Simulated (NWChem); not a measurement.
A series in which one site is exchanged, each optimised at PBE0/def2-SVP with NWChem, gas phase unless a solvent is named. This build's default masses of Se (78.918 u) and Br (79.917 u) are each other's, which moves their modes by up to 0.6 %.

A: C1C(C1)(Br)Cl (C$_{3}$H$_{4}$BrCl; site = Br)
B: C1CC1(Cl)Cl (C3H4Cl2; site = Cl)
C: ClC1(F)CC1 (C3H4ClF; site = F)
D: ClC1CC1 (C₃H₅Cl; site = H)

Rank them by vertical ionisation energy, ΔSCF, PBE0/def2-SVP (eV), lowest first.

A (9.77), B (9.95), D (10.08), C (10.26)
